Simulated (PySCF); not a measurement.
C3H10BNOS (SMILES COB(S)N(C)C), singlet, at a GFN2-xTB geometry, with bond 14-12 at 2.4 times its length; CASSCF(2,3)/STO-3G run with PySCF.

The PySCF input:
```python
from pyscf import gto, scf, mcscf, mp
import numpy

mol = gto.M(
    atom='''
B     0.152531    0.282863   -0.119485
N    -0.484726   -0.762350    0.569966
C    -1.341578   -0.534707    1.717378
C    -0.396101   -2.177562    0.273795
H    -2.336609   -0.948295    1.527507
H    -0.925972   -1.022786    2.604257
H    -1.436778    0.528572    1.916672
H    -0.129514   -2.724567    1.183741
H    -1.360710   -2.558039   -0.081024
H     0.360254   -2.375862   -0.476207
O     0.886257    0.283532   -1.259196
C     1.152434   -0.730335   -2.191167
H     0.244194   -1.270314   -2.471516
H     2.137765    0.439235   -4.320488
H     1.895795   -1.434919   -1.804921
S     0.027140    1.987895    0.559948
H     0.743951    2.552404   -0.398097
''',
    basis='sto-3g',
    charge=0,
    spin=0,
    verbose=4,
)

mf = scf.RHF(mol)
mf.kernel()
mc = mcscf.CASSCF(mf, 3, 2)
mc.fix_spin_(ss=0.0)
noons, natorbs = mcscf.addons.make_natural_orbitals(mp.MP2(mf).run())
mc.kernel(natorbs)
occ = numpy.linalg.eigvalsh(mc.fcisolver.make_rdm1(mc.ci, mc.ncas, mc.nelecas))[::-1]
ss = mc.fcisolver.spin_square(mc.ci, mc.ncas, mc.nelecas)[0]
print('natural occupations', occ.round(4), ' <S^2>', round(ss, 4))
```

Problem. Predict the main parts of the log of this PySCF run.

Solution. 
```
PySCF version 2.14.0

[INPUT] verbose = 4
[INPUT] num. atoms = 17
[INPUT] num. electrons = 64
[INPUT] charge = 0
[INPUT] spin (= nelec alpha-beta = 2S) = 0
[INPUT] symmetry False subgroup None
[INPUT] Mole.unit = angstrom
[INPUT] Symbol           X                Y                Z      unit          X                Y                Z       unit  Magmom
[INPUT]  1 B      0.152531000000   0.282863000000  -0.119485000000 AA    0.288241815506   0.534533600773  -0.225793925994 Bohr   0.0
[INPUT]  2 N     -0.484726000000  -0.762350000000   0.569966000000 AA   -0.915999385456  -1.440632711062   1.077079640314 Bohr   0.0
[INPUT]  3 C     -1.341578000000  -0.534707000000   1.717378000000 AA   -2.535214994742  -1.010449786888   3.245374072353 Bohr   0.0
[INPUT]  4 C     -0.396101000000  -2.177562000000   0.273795000000 AA   -0.748522407666  -4.114995799260   0.517397564275 Bohr   0.0
[INPUT]  5 H     -2.336609000000  -0.948295000000   1.527507000000 AA   -4.415551070194  -1.792017835294   2.886569883356 Bohr   0.0
[INPUT]  6 H     -0.925972000000  -1.022786000000   2.604257000000 AA   -1.749833479016  -1.932785424039   4.921332487981 Bohr   0.0
[INPUT]  7 H     -1.436778000000   0.528572000000   1.916672000000 AA   -2.715116921800   0.998856317114   3.621985150622 Bohr   0.0
[INPUT]  8 H     -0.129514000000  -2.724567000000   1.183741000000 AA   -0.244745989297  -5.148685438028   2.236946292419 Bohr   0.0
[INPUT]  9 H     -1.360710000000  -2.558039000000  -0.081024000000 AA   -2.571369234957  -4.833993125956  -0.153113169517 Bohr   0.0
[INPUT] 10 H      0.360254000000  -2.375862000000  -0.476207000000 AA    0.680781395279  -4.489728489761  -0.899900808601 Bohr   0.0
[INPUT] 11 O      0.886257000000   0.283532000000  -1.259196000000 AA    1.674783005979   0.535797827550  -2.379535577148 Bohr   0.0
[INPUT] 12 C      1.152434000000  -0.730335000000  -2.191167000000 AA    2.177784636637  -1.380133129184  -4.140705523185 Bohr   0.0
[INPUT] 13 H      0.244194000000  -1.270314000000  -2.471516000000 AA    0.461459781262  -2.400545552201  -4.670488352481 Bohr   0.0
[INPUT] 14 H      2.137765000000   0.439235000000  -4.320488000000 AA    4.039790368681   0.830033854323  -8.164539044470 Bohr   0.0
[INPUT] 15 H      1.895795000000  -1.434919000000  -1.804921000000 AA    3.582533338320  -2.711603920935  -3.410806366476 Bohr   0.0
[INPUT] 16 S      0.027140000000   1.987895000000   0.559948000000 AA    0.051287167021   3.756577114392   1.058148363998 Bohr   0.0
[INPUT] 17 H      0.743951000000   2.552404000000  -0.398097000000 AA    1.405863640096   4.823344519244  -0.752294301011 Bohr   0.0

nuclear repulsion = 370.52273011578
number of shells = 33
number of NR pGTOs = 147
number of NR cGTOs = 49
basis = sto-3g
ecp = {}

******** <class 'pyscf.scf.hf.RHF'> ********
method = RHF
initial guess = minao
damping factor = 0
level_shift factor = 0
DIIS = <class 'pyscf.scf.diis.CDIIS'>
diis_start_cycle = 1
diis_space = 8
diis_damp = 0
SCF conv_tol = 1e-09
SCF conv_tol_grad = None
SCF max_cycles = 50
direct_scf = True
direct_scf_tol = 1e-13
Set gradient conv threshold to 3.16228e-05
Initial guess from minao.
init E= -663.993368004507
  HOMO = -0.16735210634425  LUMO = -0.0565415587099504  gap/eV = 3.01531
cycle= 1 E= -662.770910996048  delta_E= 1.22  |g|= 0.592  |ddm|=    5
  HOMO = -0.177972000604156  LUMO = 0.0945668705382644  gap/eV = 7.41616
cycle= 2 E= -662.845800149447  delta_E= -0.0749  |g|= 0.437  |ddm|= 1.66
  HOMO = -0.178601196841779  LUMO = 0.0905177728399919  gap/eV = 7.32310
cycle= 3 E= -662.931575566265  delta_E= -0.0858  |g|= 0.131  |ddm|= 1.02
  HOMO = -0.190570552330795  LUMO = 0.089582496484753  gap/eV = 7.62335
cycle= 4 E= -662.940319319363  delta_E= -0.00874  |g|= 0.026  |ddm|= 0.276
  HOMO = -0.197484747926675  LUMO = 0.0930268904442952  gap/eV = 7.90522
cycle= 5 E= -662.940650564951  delta_E= -0.000331  |g|= 0.00415  |ddm|= 0.0533
  HOMO = -0.197105695949737  LUMO = 0.0920995367184108  gap/eV = 7.86968
cycle= 6 E= -662.940660312544  delta_E= -9.75e-06  |g|= 0.00138  |ddm|= 0.0085
  HOMO = -0.196874588093734  LUMO = 0.0919416149588821  gap/eV = 7.85909
cycle= 7 E= -662.940661712077  delta_E= -1.4e-06  |g|= 0.000423  |ddm|= 0.00335
  HOMO = -0.196938770891595  LUMO = 0.0920329290341108  gap/eV = 7.86332
cycle= 8 E= -662.940661867832  delta_E= -1.56e-07  |g|= 7.88e-05  |ddm|= 0.00136
  HOMO = -0.196962104445123  LUMO = 0.0920363361971217  gap/eV = 7.86405
cycle= 9 E= -662.940661874685  delta_E= -6.85e-09  |g|= 2.33e-05  |ddm|= 0.000289
  HOMO = -0.196962556246044  LUMO = 0.0920306503924204  gap/eV = 7.86391
cycle= 10 E= -662.940661875232  delta_E= -5.47e-10  |g|= 7.63e-06  |ddm|= 7.91e-05
  HOMO = -0.196961486853501  LUMO = 0.0920310250519885  gap/eV = 7.86389
Extra cycle  E= -662.940661875265  delta_E= -3.3e-11  |g|= 4.9e-06  |ddm|= 2.05e-05
converged SCF energy = -662.940661875265

******** <class 'pyscf.mp.mp2.RMP2'> ********
nocc = 32, nmo = 49
E(RMP2) = -663.358878444093  E_corr = -0.418216568827217
E(SCS-RMP2) = -663.396294184716  E_corr = -0.455632309451143
E_corr(same-spin) = -0.0533395074709808
E_corr(oppo-spin) = -0.364877061356236

******** <class 'pyscf.mcscf.mc1step.CASSCF'> ********
CAS (1e+1e, 3o), ncore = 31, nvir = 15
max_cycle_macro = 50
max_cycle_micro = 4
conv_tol = 1e-07
conv_tol_grad = None
orbital rotation max_stepsize = 0.02
orbital rotation threshold for CI restart = 0.01
augmented hessian ah_max_cycle = 30
augmented hessian ah_conv_tol = 1e-12
augmented hessian ah_linear dependence = 1e-14
augmented hessian ah_level shift = 1e-08
augmented hessian ah_start_tol = 2.5
augmented hessian ah_start_cycle = 3
augmented hessian ah_grad_trust_region = 3
kf_trust_region = 3
kf_interval = 4
ci_response_space = 4
ci_grad_trust_region = 3
with_dep4 0
natorb = False
canonicalization = True
sorting_mo_energy = False
ao2mo_level = 2
internal_rotation = False
******** <class 'pyscf.fci.addons.SpinPenaltyFCISolver'> ********
max. cycles = 50
conv_tol = 1e-08
davidson only = True
linear dependence = 1e-12
level shift = 0.001
max iter space = 12
nroots = 1
pspace_size = 400
spin = None
CASCI E = -663.118575859429  S^2 = 0.0000000
Set conv_tol_grad to 0.000316228
macro iter   1 ( 17 JK    4 micro), CASSCF E = -663.120835992642  dE = -2.26013321e-03  S^2 = 0.0000000
               |grad[o]|=0.0455  |grad[c]|=0.00187  |ddm|=0.0145  |maxRot[o]|=0.0752
macro iter   2 (  6 JK    2 micro), CASSCF E = -663.120836233125  dE = -2.40483018e-07  S^2 = 0.0000000
               |grad[o]|=0.000438  |grad[c]|=4.89e-06  |ddm|=0.000105  |maxRot[o]|=0.0073
macro iter   3 (  1 JK    1 micro), CASSCF E = -663.120836233125  dE =  0.00000000e+00  S^2 = 0.0000000
               |grad[o]|=1.58e-05  |grad[c]|=6.14e-07  |ddm|=1.24e-15  |maxRot[o]|=    0
1-step CASSCF converged in   3 macro ( 24 JK   7 micro) steps
CASSCF canonicalization
Density matrix diagonal elements [1.29437637e+00 7.05590529e-01 3.30996957e-05]
CASSCF energy = -663.120836233125
CASCI E = -663.120836233125  E(CI) = -1.08265566733098  S^2 = 0.0000000
natural occupations [1.2948 0.7052 0.    ]  <S^2> 0.0
```
